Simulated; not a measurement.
## Converging the plane-wave cutoff: MgSe (R3m, 2 atoms in the cell)

```xyz
2
Lattice="0.0000 2.9541 2.9541 2.9541 0.0000 2.9541 2.9541 2.9541 0.0000" Properties=species:S:1:pos:R:3 pbc="T T T"
Mg     0.0289     0.0289     0.0289
Se     1.4770     1.4770     1.4770
```

Method of the run: PBEsol, default PAW files made with PBE (plane waves).

Base settings: basis.ecutwfc = 420 eV; kpoints.mp_grid.grid = 7 7 7; hamiltonian.xc = pbesol; hamiltonian.pseudopotentials = {kind: paw} (the program's default PAW files); scf.occupations.method = fermi_dirac; scf.occupations.width = 0.05 eV.

The second cell is the first with its lattice scaled by 0.98.

The mesh stays at the base's, so the ladder's end is converged at best in this setting alone.

The first pressure column holds the program's estimate of the finite-basis (Pulay) stress, which hides part of the cutoff error; the other is without it.

Only quantities that move along the ladder and can be compared are tabulated.

The count of work is k-points × plane waves × bands × iterations; it is no time. 

The starting cell comes from a database of computed structures (which also holds hypothetical and non-ambient phases and stackings), without a prior relaxation at this level. Its lattice was rescaled by up to half a per cent. One atom was moved a little off its site on purpose.

```tsv
basis.ecutwfc	free energy less the last step's (meV/atom)	energy of the compressed cell less the first (meV/atom)	pressure (GPa)	pressure without the Pulay estimate (GPa)	largest difference of a force vector from the last step's (eV/Å)	count of work / last
145 eV	18321.74	-6.27	0.54	-432.19	0.513	0.057
170 eV	7125.41	38.11	-2.89	-186.22	0.256	0.081
190 eV	3402.85	-25.42	2.00	-99.24	0.018	0.10
210 eV	1560.91	34.49	0.24	-52.65	0.037	0.11
230 eV	713.26	14.65	0.64	-27.96	0.004	0.11
250 eV	295.06	25.81	0.72	-13.29	0.010	0.12
295 eV	30.90	22.38	0.77	-1.28	0.001	0.16
335 eV	3.23	22.95	0.77	0.53	0.000	0.19
380 eV	0.65	22.84	0.77	0.75	0.000	0.24
420 eV	0.43	22.83	0.77	0.76	0.000	0.26
460 eV	0.25	22.83	0.77	0.76	0.000	0.31
505 eV	0.13	22.83	0.77	0.76	0.000	0.37
565 eV	0.08	22.82	0.77	0.77	0.000	0.43
630 eV	0.06	22.82	0.77	0.77	0.000	0.49
735 eV	0.03	22.82	0.77	0.77	0.000	0.61
840 eV	0.01	22.82	0.77	0.77	0.000	0.74
1010 eV	0.00	22.82	0.77	0.77	0.000	1.0
```

Coarsest basis.ecutwfc that holds the forces within 0.02 eV/Å of the last step, with all finer ones: 230 eV, at 0.11 of the last step's count of work; the step before is off by 0.037 eV/Å.

Coarsest basis.ecutwfc that holds the free energy within 0.5 meV/atom of the last step, with all finer ones: 420 eV, at 0.26 of the last step's count of work; the step before is off by 0.65 meV/atom.

Coarsest basis.ecutwfc that holds the pressure within 1 GPa of the last step, with all finer ones: 210 eV, at 0.11 of the last step's count of work; the step before is off by 1.2 GPa.

The energy difference between the two cells stays within 1 meV/atom of the last step's from 295 eV on, the total only from 380 eV on: much of the error is common to both cells and cancels.

At the lowest cutoff the pressure without the Pulay estimate lies 433 GPa under the last step's, the usual sign of Pulay stress in an incomplete plane-wave basis.

Keys are those of the program.
